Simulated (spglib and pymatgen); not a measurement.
# Y(PO₃)₃ structure problem

An unreduced description of a crystal follows.

```yaml
crystal:
  lattice:
    - [13.21207, -3.36651, -7.96450]
    - [13.21207, 3.36651, -7.96450]
    - [-6.11493, 0.00000, 7.96450]
  atoms:
    - { symbol: O, position: [0.43832, 0.56960, 0.64553] }
    - { symbol: O, position: [0.02612, 0.65720, 0.19823] }
    - { symbol: O, position: [0.20982, 0.72410, 0.75463] }
    - { symbol: O, position: [0.69412, 0.81300, 0.80023] }
    - { symbol: O, position: [0.00712, 0.23700, 0.07923] }
    - { symbol: O, position: [0.32382, 0.31910, 0.25973] }
    - { symbol: O, position: [0.07772, 0.93020, 0.14553] }
    - { symbol: O, position: [0.54582, 0.90650, 0.04833] }
    - { symbol: O, position: [0.82722, 0.81570, 0.75973] }
    - { symbol: O, position: [0.16532, 0.51800, 0.69823] }
    - { symbol: O, position: [0.23222, 0.70170, 0.25463] }
    - { symbol: O, position: [0.91732, 0.50300, 0.13293] }
    - { symbol: O, position: [0.67652, 0.19080, 0.72863] }
    - { symbol: O, position: [0.01112, 0.40920, 0.63293] }
    - { symbol: O, position: [0.41462, 0.03770, 0.54833] }
    - { symbol: O, position: [0.69892, 0.16840, 0.22863] }
    - { symbol: O, position: [0.32112, 0.18600, 0.30023] }
    - { symbol: O, position: [0.74512, 0.49900, 0.57923] }
    - { symbol: P, position: [0.48552, 0.14080, 0.34603] }
    - { symbol: P, position: [0.64892, 0.97740, 0.84603] }
    - { symbol: P, position: [0.26122, 0.57670, 0.49683] }
    - { symbol: P, position: [0.87312, 0.57460, 0.77843] }
    - { symbol: P, position: [0.08482, 0.75310, 0.99683] }
    - { symbol: P, position: [0.08272, 0.36500, 0.27843] }
    - { symbol: Y, position: [0.05772, 0.08320, 0.13443] }
    - { symbol: Y, position: [0.59132, 0.54960, 0.63443] }
```

**Question.** Determine the space group and list the independent atoms.

**Answer.** Monoclinic, point group m, Pearson symbol mS52; the primitive cell holds 26 atoms. Sites, in one of the equivalent choices of origin:

Space group Cc (No. 9); a = 14.1943 Å, b = 6.7330 Å, c = 10.0412 Å, α = γ = 90.00°, β = 127.52°

```
atom  site  symmetry       x       y       z
----  ----  --------  ------  ------  ------
Y       4a         1  0.0520  0.7332  0.2540
P       4a         1  0.2054  0.6048  0.0912
P       4a         1  0.2947  0.0817  0.4802
P       4a         1  0.4005  0.4118  0.4194
O       4a         1  0.2351  0.1865  0.5536
O       4a         1  0.3030  0.2517  0.3773
O       4a         1  0.3232  0.5696  0.2754
O       4a         1  0.1036  0.6310  0.0956
O       4a         1  0.1917  0.5469  0.4731
O       4a         1  0.4152  0.0112  0.6218
O       4a         1  0.2077  0.0656  0.8565
O       4a         1  0.4485  0.4888  0.0812
O       4a         1  0.4855  0.3197  0.3981
```

Structure: Materials Project mp-1020797, relaxed with DFT. By spglib and pymatgen, symprec 0.01 Å.
